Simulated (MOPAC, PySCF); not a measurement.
[Zr(OH)4], neutral singlet in the gas phase. 

Cartesian coordinates (Å):
```xyz
9

Zr    -0.1634     0.2612    -0.0451
O      1.4337     0.7685    -1.0223
H      2.2275     1.0324    -1.5041
O      0.2988    -1.0235     1.3325
H      0.5368    -1.6516     2.0260
O     -0.9464     1.8360     0.7730
H     -1.3570     2.6078     1.1826
O     -1.4418    -0.5381    -1.2647
H     -2.0721    -0.9642    -1.8591
```
Charge 0, spin multiplicity 1.

All levels are single points at this geometry (BP86-D3(BJ)/def2-SVP); Pople sets use spherical d functions. Orbital energies aren't observables, and empty levels follow the basis.

SVWN5/6-31G* (LANL2DZ on Zr) in PySCF gives dipole (D) = 0.07.

Problem. Estimate the dipole (D) from each of these levels: B3LYP-D3(BJ)/def2-TZVP in PySCF; PBE-D3(BJ)/def2-TZVP in PySCF; TPSSh-D3(BJ)/def2-TZVP in PySCF; B3LYP/6-311+G** (LANL2DZ on Zr) in PySCF; B3LYP/6-31G* (LANL2DZ on Zr) in PySCF; B3LYP/LANL2DZ in PySCF; BP86/6-31G* (LANL2DZ on Zr) in PySCF; M06-2X/6-31G* (LANL2DZ on Zr) in PySCF; PBE/6-31G* (LANL2DZ on Zr) in PySCF; HF/6-31G* (LANL2DZ on Zr) in PySCF; PM6 in MOPAC; PM7 in MOPAC.

Solution. 
| level | dipole (D) |
|---|---|
| B3LYP-D3(BJ)/def2-TZVP in PySCF | 0.06 |
| PBE-D3(BJ)/def2-TZVP in PySCF | 0.06 |
| TPSSh-D3(BJ)/def2-TZVP in PySCF | 0.06 |
| B3LYP/6-311+G** (LANL2DZ on Zr) in PySCF | 0.07 |
| B3LYP/6-31G* (LANL2DZ on Zr) in PySCF | 0.06 |
| B3LYP/LANL2DZ in PySCF | 0.08 |
| BP86/6-31G* (LANL2DZ on Zr) in PySCF | 0.06 |
| M06-2X/6-31G* (LANL2DZ on Zr) in PySCF | 0.07 |
| PBE/6-31G* (LANL2DZ on Zr) in PySCF | 0.06 |
| HF/6-31G* (LANL2DZ on Zr) in PySCF | 0.07 |
| PM6 in MOPAC | 0.06 |
| PM7 in MOPAC | 0.07 |
